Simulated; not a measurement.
# KScS2: valence-band photoemission

Wanted: projected DOS of KScS2, weighted into photoemission and X-ray emission spectra, at several levels of theory.

Calculated with an electronic-structure code; DFT, PBE, plane-wave PAW, default files, scalar-relativistic, in the first sound run; inputs show where later runs differ.

## Step 1: Set-up

The structure is trigonal, space group R-3m (No. 166). The conventional cell has a = 3.811 Å, b = 3.811 Å, c = 21.719 Å, α = 90.00°, β = 90.00°, γ = 120.00°. Nearest to Sc lie 6 S at 2.61 Å. K has 6 S at 3.13 Å nearest. S has 3 Sc at 2.61 Å and 3 K at 3.13 Å nearest. Farther neighbours and most contacts between anions are not listed.

## Step 2: The base run

First the ground state, then the DOS by atom and shell, which the cross sections turn into spectra. The DOS is taken on a denser mesh than the density.

input.yaml reads:

```yaml
crystal:
  lattice:
    - [1.9053, 1.1000254679, 7.2396666667]
    - [-1.9053, 1.1000254679, 7.2396666667]
    - [0.0, -2.2000509358, 7.2396666667]
  atoms:
    - { symbol: Sc, position: [0.5, 0.5, 0.5] }
    - { symbol: K, position: [0.0, 0.0, 0.0] }
    - { symbol: S, position: [0.76887, 0.76887, 0.76887] }
    - { symbol: S, position: [0.23113, 0.23113, 0.23113] }
kpoints:
  mp_grid: { grid: [8, 8, 8] }
  band_path:
    path:
      - [[0.0, 0.0, 0.0], [0.5, 0.5, 0.5], [0.817942, 0.182058, 0.5]]
      - [[0.5, -0.182058, 0.182058], [0.5, 0.0, 0.0], [0.0, 0.0, 0.0], [0.341029, -0.341029, 0.0]]
      - [[0.658971, 0.0, 0.341029], [0.5, 0.0, 0.5], [0.0, 0.0, 0.0]]
    npoints: 12
scf:
  occupations: { method: fermi_dirac, width: 0.02 }
  n_extra_bands: 12
hamiltonian:
  xc: pbe
  pseudopotentials: { kind: paw }
output:
  forces: true
  stress: true
  dos:
    projected: true
    de: 0.05
    e_range: [-28, 12]
    nscf_kmesh: { grid: [14, 14, 14] }
  fatbands: true
```

The run is started by

```sh
$ dft run input.yaml --threads 2 --pin off --max-ram 4096MiB --backend cpu --events-out ev --progress --plain --runs-dir out
```

Numbers of over 12 decimals in the logs are rounded to 6 here.

The program printed:

```text
basis.fft_grid_basis auto: the FFT boxes are laid along the combinations [[1, 0, -1], [0, 1, -1], [0, 0, 1]] of the cell's own vectors, 3.811, 3.811 and 7.567 Å long. The dense box has 27×27×54 points. Along the cell's own vectors, as sized, it would have 54×54×54, 4.00 times as many. Of the 12 symmetry operations that the crystal satisfies within crystal.symmetry.tolerance (time reversal apart; of a slab, those that [...]
scf.n_extra_bands = 12 over 16 filled bands (N_el = 32.0): the run solves 28 bands
Engine: dft, aarch64-unknown-linux-gnu
Pseudopotentials: kind: paw
Pseudopotential: Sc, paw, valence charge 11, recommended cutoff 420 eV (normal), Sc.paw
Pseudopotential: K, paw, valence charge 9, recommended cutoff 420 eV (normal), K.paw
Pseudopotential: S, paw, valence charge 6, recommended cutoff 420 eV (normal), S.paw
Functional definition: PBE
  parameter kappa = 0.804
  parameter beta = 0.066725
  exchange = pbe_x(kappa = kappa, mu = beta*pi^2/3)
  correlation = pbe_c(beta = beta)
Crystal: 4 atoms, lattice volume = 91.041 Å³
Basis set: ecut = 420 eV, 1777 PW (Γ), FFT grids on a1−a3, a2−a3, a3, exchange–correlation on 54×54×108 points (8 copies of the dense FFT grid, shifted against one another)
Bands: 28, of which v1, the nominal top of the filled ones, is band 16 counted from 1 (15 counted from 0)
Symmetry: 12 space group operations
Space group: R-3m (ITA 166), of the structure as read, at distance tolerance 4.5e-5 Å
k-points: 65 of 512
Non-local potential: Sc, projectors of the file, l = 0: 3, l = 1: 2, l = 2: 3, l = 3: 1
Non-local potential: K, projectors of the file, l = 0: 3, l = 1: 2, l = 2: 2
Non-local potential: S, projectors of the file, l = 0: 2, l = 1: 2, l = 2: 2
PAW form: soft (Blöchl's): semilocal exchange-correlation on the pseudo side does not see the compensation charge
PAW one-centre angular grid: Sc, 590 points (default); XC on 64 Gauss nodes
PAW one-centre angular grid: K, 110 points (default); XC on 64 Gauss nodes
PAW one-centre angular grid: S, 110 points (default); XC on 64 Gauss nodes
Initial density: superposition of atomic densities (neutral atoms: chi_scale 0, normalization atom), corrected by the library's trained network
Initial wavefunctions: pseudopotential atomic-orbital guess
Functional: x = pbe(κ = 0.804, μ = 0.219515), c = pbe(β = 0.066725)
SCF iter   1: F=—  HF=-5484.800751 eV  |F-HF|=—  |Δ(HF+E_count)|=         —  Δρ=7.11e-4  dr2=6.03e-4  ethr=1.77e-3  ⟨swp⟩=5.9  Hψ=9011  notcnv=0  defer=34
preconditioner: auto → Resta (q_TF=auto, 2.292 Å⁻¹)  ε∞=3.2  [insulator: Δε(μ)=1.730 eV  Ē_g=12.386 eV  σ=0.020 eV  W_gap=1.00  n_scr=22 (ndim 8)  ℏωp=18.3 eV  f_vac=0.023  D(μ)=0.00/eV (n_scr^D=0)  ε∞_Penn≈3.2]
SCF iter   2: F=—  HF=-5484.800042 eV  |F-HF|=—  |Δ(HF+E_count)|=   7.09e-4  Δρ=3.04e-4  dr2=1.02e-4  ethr=1.88e-6  ⟨swp⟩=2.1  Hψ=3616  notcnv=0  defer=276
SCF iter   3: F=—  HF=-5484.800088 eV  |F-HF|=—  |Δ(HF+E_count)|=   4.60e-5  Δρ=1.60e-4  dr2=1.77e-5  ethr=3.20e-7  ⟨swp⟩=2.0  Hψ=1824  notcnv=0  defer=276
SCF iter   4: F=—  HF=-5484.800083 eV  |F-HF|=—  |Δ(HF+E_count)|=   4.52e-6  Δρ=6.46e-5  dr2=3.83e-6  ethr=5.52e-8  ⟨swp⟩=2.0  Hψ=1836  notcnv=0  defer=276
SCF iter   5: F=—  HF=-5484.800090 eV  |F-HF|=—  |Δ(HF+E_count)|=   6.67e-6  Δρ=1.41e-5  dr2=1.64e-7  ethr=1.20e-8  ⟨swp⟩=2.0  Hψ=1858  notcnv=0  defer=276
SCF iter   6: F=-5484.800090 eV  HF=-5484.800090 eV  |F-HF|=8.01e-9  |Δ(HF+E_count)|=   4.26e-7  Δρ=2.07e-6  dr2=7.88e-9  ethr=3.13e-10  ⟨swp⟩=8.6  Hψ=8729  notcnv=0
SCF 1 converged in 6 iterations: F = -5484.800090 eV  dr2 = 7.88e-9
  greatest PAW one-centre occupation: 0.998 electrons in one spin orbital (limit 2), on the Sc atom at site 0 (counted from 0), in its partial waves of l = 0
NSCF: frozen V_eff on 87 k-points
NSCF: frozen V_eff on 288 k-points
SCF converged after 6 iterations
Free energy (F): -5484.800090 eV
Harris-Foulkes:  -5484.800090 eV  (|F-HF|=8.01e-9)
Internal energy: -5484.800090 eV  (E = F + TS)
E sigma→0 (E₀):  -5484.800090 eV
Fermi energy:    7.035947 eV
--- Per-component energies (eV) ---
  E_band       = -269.054877
  E_kinetic    = 732.267601
  E_local      = -1757.681832  (includes V_loc(G=0)·N_el)
  E_nonlocal   = 149.006953
  E_hartree    = 616.916559
  E_xc         = -437.120608
  E_vxc        = -473.389109  (∫ρ·V_xc dr)
  E_paw        = -2936.882101  (= ΣΔE_a)
  E_vpaw       = -153.092799  (= ΣTr[D̂ρ^β])
  E_aug_tail   = 0.000010  (compensation charges beyond the density's cutoff)
  E_ewald      = -1851.306671
  E_smearing   = -0.000000  (= −TS)
  E_closure    = 0.000000  (closes the sum)
  Σ components = -5484.800090   (vs F -5484.800090, Δ=0.00e0)
--- Forces (eV/Å), atoms counted from 1 ---
  atom   1  Sc     0.00000000     0.00000000    -0.00000000
  atom   2  K     -0.00000000     0.00000000     0.00000000
  atom   3  S      0.00000000    -0.00000000    -0.03115514
  atom   4  S      0.00000000     0.00000000     0.03115514
  max |Σ_I F_I| component: 6.94e-18 eV/Å
--- Stress (GPa, compression-positive) ---
        1.277527       0.000000       0.000000
        0.000000       1.277527       0.000000
        0.000000       0.000000       1.179817
  P = ⅓ Tr σ = 1.2450 GPa (12.450 kbar)
--- Band table (eV; the first three rows and the last of 65) ---
  k-point 0: bands = [... 12 lower, 4.4064, 5.7339, 6.1620, 6.1620, 8.6293, 8.6293, 8.8581, 10.1385, ... 8 higher]
  k-point 1: bands = [... 12 lower, 4.4432, 5.4160, 5.7947, 5.9141, 8.6166, 8.8980, 9.0525, 10.2255, ... 8 higher]
  k-point 2: bands = [... 12 lower, 4.2698, 4.5263, 5.4693, 5.6201, 8.4354, 9.3107, 9.4626, 10.1453, ... 8 higher]
  k-point 64: bands = [... 12 lower, 4.4456, 4.8303, 6.0598, 6.0598, 8.6487, 8.6487, 9.1249, 10.6793, ... 8 higher]
```

Run time: 16 s. Hardware: 2 threads of Arm Neoverse V2, shared host; peak memory 0.57 GiB; 31 s of CPU time.

Reading the cycles: dr2 is the Hartree energy of the density residual (eV), the measure of convergence; HF is the Harris–Foulkes estimate of the energy, which meets the free energy F at convergence.

This step gave:

```yaml
free_energy: -5484.8001 eV
fermi_energy: 7.036 eV
symmetry_operations: 12
pressure: 1.245 GPa
gap_on_the_k_mesh: 1.745 eV
zero_of_energy: valence-band maximum
share_of_occupied_states_in_no_projected_shell: 0.0067 of the occupied states in the window
gap_on_the_path: 1.745 eV
least_direct_gap_on_the_path: 2.467 eV
valence_top_on_path: 0 eV
```

Electronic bands along the path, in eV, zero at the valence-band maximum; v1 is the highest filled band, c1 the lowest empty one:

| point | v4 | v3 | v2 | v1 | c1 | c2 | c3 | c4 |
| --- | --- | --- | --- | --- | --- | --- | --- | --- |
| Γ | -1.76 | -0.43 | 0.00 | 0.00 | 2.47 | 2.47 | 2.70 | 3.98 |
| halfway | -1.74 | -0.86 | -0.05 | -0.05 | 2.48 | 2.48 | 2.86 | 4.26 |
| T | -1.72 | -1.33 | -0.10 | -0.10 | 2.49 | 2.49 | 2.96 | 4.52 |
| halfway | -1.73 | -1.67 | -1.01 | -0.65 | 2.61 | 2.66 | 3.48 | 4.01 |
| H2 | -2.63 | -1.70 | -1.50 | -1.48 | 2.73 | 3.27 | 3.35 | 4.47 |
| jump to H0 | -2.63 | -1.70 | -1.50 | -1.48 | 2.73 | 3.27 | 3.35 | 4.47 |
| halfway | -2.00 | -1.73 | -1.44 | -1.44 | 2.54 | 3.35 | 3.38 | 4.29 |
| L | -1.62 | -1.54 | -1.50 | -1.14 | 2.04 | 3.43 | 3.50 | 4.69 |
| halfway | -1.89 | -1.64 | -0.69 | -0.54 | 2.27 | 3.15 | 3.30 | 3.98 |
| Γ | -1.76 | -0.43 | 0.00 | 0.00 | 2.47 | 2.47 | 2.70 | 3.98 |
| halfway | -2.12 | -1.72 | -1.12 | -0.66 | 2.68 | 2.91 | 3.48 | 3.97 |
| S0 | -2.67 | -1.70 | -1.51 | -1.48 | 2.74 | 3.30 | 3.33 | 4.42 |
| jump to S2 | -2.67 | -1.70 | -1.51 | -1.48 | 2.74 | 3.30 | 3.33 | 4.42 |
| halfway | -1.97 | -1.68 | -1.45 | -1.26 | 2.23 | 3.38 | 3.39 | 4.45 |
| F | -1.77 | -1.61 | -1.11 | -1.05 | 1.75 | 3.42 | 3.50 | 4.58 |
| halfway | -1.84 | -1.61 | -0.74 | -0.68 | 2.29 | 3.14 | 3.22 | 4.29 |
| Γ | -1.76 | -0.43 | 0.00 | 0.00 | 2.47 | 2.47 | 2.70 | 3.98 |

Of the projections kept (Sc s, Sc d, K s, K p, S s, S p, not projected), the largest for each band there; the rest of the weight can lie on other orbitals:

| point | v4 | v3 | v2 | v1 | c1 | c2 | c3 | c4 |
| --- | --- | --- | --- | --- | --- | --- | --- | --- |
| Γ | S p 0.66 | S p 0.98 | S p 0.99 | S p 0.99 | Sc d 0.97 | Sc d 0.97 | Sc d 0.70 | K s 0.46 |
| T | S p 0.65 | S p 0.75 | S p 0.98 | S p 0.98 | Sc d 0.97 | Sc d 0.97 | Sc d 0.76 | not projected 0.75 |
| H2 | S p 0.83 | S p 0.95 | S p 0.81 | S p 0.82 | Sc d 0.91 | Sc d 0.83 | Sc d 0.87 | Sc d 0.64 |
| H0 | S p 0.83 | S p 0.95 | S p 0.81 | S p 0.82 | Sc d 0.91 | Sc d 0.83 | Sc d 0.87 | Sc d 0.64 |
| L | S p 0.75 | S p 0.69 | S p 0.95 | S p 0.97 | Sc d 0.83 | Sc d 0.99 | Sc d 0.91 | not projected 0.93 |
| Γ | S p 0.66 | S p 0.98 | S p 0.99 | S p 0.99 | Sc d 0.97 | Sc d 0.97 | Sc d 0.70 | K s 0.46 |

The DOS has structure finer than the step of the table below, so its rows give means over 1 eV, whole bins alone (the curve runs from -14.7 to 7.55 eV). Peaks (eV: height): total -12.8: 22.5, -10.9: 12.1, -1.7: 11.7, 3.4: 14.4; S 3p -2.8: 6.83, -1.7: 8.82, -1.2: 4.35, 4.3: 1.59; K 3p -13.1: 8.82, -12.8: 22.2; S 3s -10.9: 10.2; Sc 3d -1.7: 2.68, 2.4: 3.53, 3.4: 13.1, 4.3: 4.71.

* holds the states left over by the projection beside any projected weight of its own, shared among the starred shells. The DOS by E, zero at the valence-band maximum; means over each step; 7 of 9 lines; values in states/eV/cell:

| E (eV) | total | S 3p | K 3p | S 3s | Sc 3d | Sc 4s | K 4p* |
| --- | --- | --- | --- | --- | --- | --- | --- |
| -14 | 0 | 0 | 0 | 0 | 0 | 0 | 0 |
| -13 | 6.00 | 0.0459 | 5.69 | 0.182 | 0.0116 | 0.0359 | 0 |
| -12 | 0.318 | 0.00348 | 0.0315 | 0.191 | 0.00140 | 0.0661 | 1.2e-4 |
| -11 | 3.68 | 0.0166 | 0.0537 | 3.01 | 0.191 | 0.146 | 0.161 |
| -10 | 0 | 0 | 0 | 0 | 0 | 0 | 0 |
| -9 | 0 | 0 | 0 | 0 | 0 | 0 | 0 |
| -8 | 0 | 0 | 0 | 0 | 0 | 0 | 0 |
| -7 | 0 | 0 | 0 | 0 | 0 | 0 | 0 |
| -6 | 0 | 0 | 0 | 0 | 0 | 0 | 0 |
| -5 | 0 | 0 | 0 | 0 | 0 | 0 | 0 |
| -4 | 0.133 | 0.0954 | 0 | 0.00130 | 0.0173 | 0.0160 | 6.8e-4 |
| -3 | 3.52 | 2.77 | 0 | 0.0605 | 0.364 | 0.190 | 0.0347 |
| -2 | 4.27 | 3.31 | 0 | 0.0173 | 0.798 | 0.0330 | 0.0407 |
| -1 | 3.62 | 3.21 | 0 | 0.0218 | 0.257 | 0.0122 | 0.0432 |
| 0 | 0.451 | 0.422 | 0 | 0.00104 | 0.0172 | 9.2e-4 | 0.00393 |
| 1 | 0 | 0 | 0 | 0 | 0 | 0 | 0 |
| 2 | 1.39 | 0.108 | 0 | 0.00609 | 1.14 | 0.0215 | 0.0430 |
| 3 | 4.27 | 0.317 | 0 | 0.0154 | 3.71 | 0.0381 | 0.0602 |
| 4 | 2.94 | 0.491 | 0 | 0.126 | 1.91 | 0.0121 | 0.119 |
| 5 | 2.60 | 0.350 | 0 | 0.122 | 1.05 | 0.0134 | 0.409 |
| 6 | 2.61 | 0.119 | 0 | 0.0332 | 0.135 | 0.0278 | 0.936 |
| 7 | 2.60 | 0.133 | 0 | 0.0922 | 0.0591 | 0.431 | 0.859 |

Sums over each group's atoms; a table of it gives point samples, which can step over narrow peaks. DOS of the group against E, zero at the valence-band maximum; values in states/eV:

| E (eV) | S3: S 3p | K2: K 3p | S3: S 3s | Sc1: Sc 3d | Sc1: Sc 4s | K2: K 4s |
| --- | --- | --- | --- | --- | --- | --- |
| -14 | 0 | 0 | 0 | 0 | 0 | 0 |
| -13 | 0.0694 | 7.30 | 0.456 | 0.0195 | 0.113 | 0.0975 |
| -12 | 5.1e-4 | 0.00150 | 0.0372 | 2.0e-4 | 0.0158 | 0.00731 |
| -11 | 0.0269 | 0 | 6.30 | 0.459 | 0.138 | 0.198 |
| -10 | 0 | 0 | 0 | 0 | 0 | 0 |
| -9 | 0 | 0 | 0 | 0 | 0 | 0 |
| -8 | 0 | 0 | 0 | 0 | 0 | 0 |
| -7 | 0 | 0 | 0 | 0 | 0 | 0 |
| -6 | 0 | 0 | 0 | 0 | 0 | 0 |
| -5 | 0 | 0 | 0 | 0 | 0 | 0 |
| -4 | 0 | 0 | 0 | 0 | 0 | 0 |
| -3 | 2.52 | 0 | 0.0953 | 0.361 | 0.278 | 0.0769 |
| -2 | 2.91 | 0 | 0.0134 | 0.536 | 0.0446 | 0.0725 |
| -1 | 3.44 | 0 | 0.0228 | 0.249 | 0.0110 | 0.0310 |
| 0 | 0.0797 | 0 | 2.1e-5 | 0.00118 | 2.2e-5 | 5.0e-6 |
| 1 | 0 | 0 | 0 | 0 | 0 | 0 |
| 2 | 0.101 | 0 | 0.00672 | 1.00 | 0.0234 | 0.0295 |
| 3 | 0.269 | 0 | 0.0134 | 2.06 | 0.0198 | 0.0807 |
| 4 | 0.280 | 0 | 0.175 | 1.24 | 0.00576 | 0.266 |
| 5 | 0.122 | 0 | 0.0507 | 0.243 | 0.00777 | 0.152 |
| 6 | 0.110 | 0 | 0.0409 | 0.118 | 0.0177 | 0.442 |
| 7 | 0.140 | 0 | 0.105 | 0.0571 | 0.438 | 0.195 |

This run's widths, added to any smearing of the DOS itself: Gaussian 0.2 eV, Lorentzian 0.05 eV plus 0.03 an eV of depth. The intensity by binding energy, zero at the valence-band maximum; values in % of the maximum within 13 eV:

| binding energy (eV) | 21.2 eV | 100 eV | 1486.7 eV | 9251.7 eV |
| --- | --- | --- | --- | --- |
| -1.0 | 0.354 | 0.381 | 0.187 | 0.0703 |
| -0.5 | 0.604 | 0.613 | 0.277 | 0.0898 |
| 0.0 | 3.24 | 2.91 | 1.20 | 0.234 |
| 0.5 | 26.6 | 23.4 | 9.39 | 1.59 |
| 1.0 | 47.2 | 42.5 | 16.4 | 2.99 |
| 1.5 | 69.8 | 68.2 | 21.6 | 4.00 |
| 2.0 | 46.0 | 44.7 | 14.4 | 2.81 |
| 2.5 | 28.2 | 27.0 | 9.52 | 2.26 |
| 3.0 | 42.2 | 40.5 | 16.7 | 6.15 |
| 3.5 | 13.8 | 13.5 | 5.40 | 2.14 |
| 4.0 | 1.52 | 1.60 | 0.745 | 0.322 |
| 4.5 | 0.634 | 0.758 | 0.439 | 0.223 |
| 5.0 | 0.375 | 0.531 | 0.376 | 0.216 |
| 5.5 | 0.253 | 0.442 | 0.373 | 0.234 |
| 6.0 | 0.184 | 0.411 | 0.400 | 0.269 |
| 6.5 | 0.141 | 0.415 | 0.453 | 0.321 |
| 7.0 | 0.111 | 0.448 | 0.535 | 0.396 |
| 7.5 | 0.0902 | 0.513 | 0.659 | 0.506 |
| 8.0 | 0.0748 | 0.621 | 0.846 | 0.677 |
| 8.5 | 0.0631 | 0.801 | 1.15 | 0.958 |
| 9.0 | 0.0540 | 1.12 | 1.68 | 1.47 |
| 9.5 | 0.0467 | 1.76 | 2.78 | 2.58 |
| 10.0 | - | 3.50 | 5.85 | 5.81 |
| 10.5 | - | 13.1 | 23.3 | 25.0 |
| 11.0 | - | 47.8 | 87.3 | 95.8 |
| 11.5 | - | 19.3 | 33.8 | 33.8 |
| 12.0 | - | 12.4 | 16.7 | 10.7 |
| 12.5 | - | 41.9 | 45.6 | 12.0 |
| 13.0 | - | 82.2 | 88.9 | 22.2 |
| 13.5 | - | 18.8 | 20.6 | 5.74 |
| 14.0 | - | 5.50 | 6.15 | 1.97 |
| 14.5 | - | 2.65 | 3.01 | 1.08 |

Maxima picked by a test of local sharpness, so broad peaks and shoulders can be missing; peaks within 0.45 eV of a curve's cut are left out. Valence peaks, by row:

| photon energy (eV) | binding energy (eV) | height (% of the maximum within 13 eV) | main shell | its share (%) |
| --- | --- | --- | --- | --- |
| 21.2 | 2.778 | 61.63 | S 3p | 86.86 |
| 21.2 | 1.678 | 100 | S 3p | 74.7 |
| 21.2 | 1.178 | 53.56 | S 3p | 89.88 |
| 100 | 12.83 | 93.03 | K 3p | 96.01 |
| 100 | 10.93 | 49.84 | S 3s | 83.19 |
| 100 | 2.778 | 57.71 | S 3p | 77.38 |
| 100 | 1.678 | 100 | S 3p | 62.31 |
| 1487 | 12.88 | 100 | K 3p | 93.37 |
| 1487 | 10.93 | 90.86 | S 3s | 96.64 |
| 1487 | 2.778 | 22.72 | S 3p | 84.27 |
| 1487 | 1.678 | 29.16 | S 3p | 91.62 |
| 1487 | 1.178 | 18.45 | S 3p | 93.31 |
| 9252 | 12.88 | 23.98 | K 3p | 69.53 |
| 9252 | 10.93 | 100 | S 3s | 98.59 |
| 9252 | 2.878 | 6.886 | S 3s | 39.14 |
| 9252 | 1.678 | 4.991 | S 3p | 73.09 |

Shapes are the site's partial DOS without matrix elements, which overweights lines from ligand s bands. Table of intensity by emission energy less the core level's binding energy, zero at the valence-band maximum; read off at these points; values in % of the unpolarised maximum:

| emission energy less the core level's binding energy (eV) | Sc L-alpha | S K-beta | S K-beta, E along x | S K-beta, E along y | S K-beta, E along z | S L2,3 |
| --- | --- | --- | --- | --- | --- | --- |
| -14.50 | 0.292 | 0.303 | 0.275 | 0.275 | 0.359 | 1.05 |
| -14.00 | 0.473 | 0.429 | 0.369 | 0.369 | 0.551 | 1.92 |
| -13.50 | 0.963 | 0.698 | 0.577 | 0.577 | 0.941 | 4.74 |
| -13.00 | 1.58 | 0.969 | 0.839 | 0.839 | 1.23 | 8.38 |
| -12.50 | 1.78 | 0.897 | 0.821 | 0.821 | 1.05 | 9.35 |
| -12.00 | 3.13 | 0.726 | 0.638 | 0.638 | 0.903 | 20.2 |
| -11.50 | 9.35 | 0.726 | 0.598 | 0.598 | 0.983 | 59.9 |
| -11.00 | 17.2 | 0.728 | 0.613 | 0.613 | 0.959 | 99.4 |
| -10.50 | 11.3 | 0.643 | 0.579 | 0.579 | 0.773 | 57.1 |
| -10.00 | 3.60 | 0.594 | 0.564 | 0.564 | 0.653 | 14.7 |
| -9.50 | 1.35 | 0.617 | 0.602 | 0.602 | 0.648 | 4.69 |
| -9.00 | 0.777 | 0.683 | 0.674 | 0.674 | 0.701 | 2.38 |
| -8.50 | 0.568 | 0.780 | 0.774 | 0.774 | 0.791 | 1.47 |
| -8.00 | 0.482 | 0.911 | 0.908 | 0.908 | 0.918 | 1.01 |
| -7.50 | 0.459 | 1.09 | 1.09 | 1.09 | 1.09 | 0.737 |
| -7.00 | 0.477 | 1.33 | 1.33 | 1.33 | 1.32 | 0.564 |
| -6.50 | 0.536 | 1.66 | 1.67 | 1.67 | 1.65 | 0.448 |
| -6.00 | 0.646 | 2.16 | 2.18 | 2.18 | 2.14 | 0.366 |
| -5.50 | 0.843 | 2.96 | 2.99 | 2.99 | 2.91 | 0.308 |
| -5.00 | 1.23 | 4.38 | 4.45 | 4.45 | 4.25 | 0.268 |
| -4.50 | 2.25 | 7.51 | 7.73 | 7.73 | 7.09 | 0.255 |
| -4.00 | 6.91 | 16.1 | 16.8 | 16.8 | 14.8 | 0.392 |
| -3.50 | 22.2 | 36.7 | 37.3 | 37.3 | 35.5 | 1.27 |
| -3.00 | 42.0 | 62.3 | 61.4 | 61.4 | 64.1 | 2.51 |
| -2.50 | 52.4 | 73.7 | 73.1 | 73.1 | 74.9 | 1.66 |
| -2.00 | 84.9 | 88.3 | 89.4 | 89.4 | 86.2 | 1.02 |
| -1.65 | 99.4 | 99.2 | 101 | 101 | 95.2 | 1.24 |
| -1.50 | 92.1 | 99.7 | 101 | 101 | 96.5 | 1.29 |
| -1.00 | 44.8 | 84.3 | 82.3 | 82.3 | 88.4 | 1.01 |
| -0.50 | 17.2 | 54.5 | 51.8 | 51.8 | 60.0 | 0.472 |
| 0.00 | 5.66 | 25.9 | 25.4 | 25.4 | 27.0 | 0.164 |
| 0.50 | 1.97 | 10.9 | 10.9 | 10.9 | 10.9 | 0.0869 |
| 1.00 | 1.08 | 5.62 | 5.58 | 5.58 | 5.71 | 0.0720 |

Sums over each group's atoms; left-over states aren't shared out by site. Site centres, by row:

| group | element | shell | occupied states | centre of occupied part (eV) | centre up to the window's top (eV) |
| --- | --- | --- | --- | --- | --- |
| Sc1 | Sc | 4s | 0.5002 | -7.192 | 0.1506 |
| Sc1 | Sc | 3d | 1.659 | -3.092 | 2.402 |
| K2 | K | 4s | 0.2812 | -6.846 | 2.979 |
| K2 | K | 3p | 5.774 | -12.87 | -12.87 |
| S3 | S | 3s | 3.488 | -10.88 | -9.238 |
| S3 | S | 3p | 9.881 | -1.897 | -1.053 |

Table of broadened DOS, unweighted empty DOS by E, zero at the valence-band maximum; read off at these points:

E (eV), broadened DOS, unweighted empty DOS (states/eV/cell) and a bar:
```
    1.000       0.00 
    1.250       0.00 
    1.500       0.07 
    1.750       0.42 ##
    2.000       1.27 #######
    2.250       2.33 #############
    2.500       2.94 #################
    2.750       2.73 ###############
    3.000       3.30 ###################
    3.250       5.05 ############################
    3.347       5.34 ##############################
    3.500       4.48 #########################
    3.750       2.11 ############
    4.000       2.46 ##############
    4.250       4.30 ########################
    4.447       4.91 ############################
    4.500       4.78 ###########################
    4.750       3.46 ###################
    5.000       2.12 ############
    5.250       1.94 ###########
    5.500       2.26 #############
    5.750       2.55 ##############
    6.000       2.80 ################
    6.047       2.82 ################
    6.250       2.63 ###############
    6.500       2.03 ###########
    6.750       1.89 ###########
```

The spectra weight each projected shell by its atomic cross section (Dirac–Hartree–Slater) and angular factor, for linear light with the analyser at 0° from the polarisation. Broadening, on top of any smearing of the DOS itself: a Gaussian of 0.2 eV and a Lorentzian of 0.05 eV plus 0.03 times the binding energy (full widths), Fermi edge at 300 K. Curves are cut 10 eV under the photon energy, above any shell that the free atom's threshold puts out of reach, or at the lower edge of the window: 9.7 eV at 21.2 eV, 14.7 eV at 100 eV, 14.7 eV at 1486.7 eV and 14.7 eV at 9251.7 eV. A star in tables and legends marks shells that hold the states left over by the projection (0.7 % of the filled ones), a stand-in for orbitals that the files don't project on. Dipole terms alone, which is rough above 3 keV; no background, satellites or final-state effects.

(Continued in part 2 of 4.)

[Logs are printed without paths, hosts, clocks, repeated set-up lines and the standing remarks that a program may print on its own settings, such as how far it seeks lower states.]

[Hosts, paths, dates, database ids (printed as entryN), source tags and the programs' standing remarks are cut or masked in the printed files.]

[Maps of the electrostatic potential energy from the program leave out the sawtooth potential of an applied field or a dipole correction, so their vacuum need not be flat; work functions include it.]

[Peak lists hold at most the 14 tallest peaks of each spectrum; further lines can be left out.]
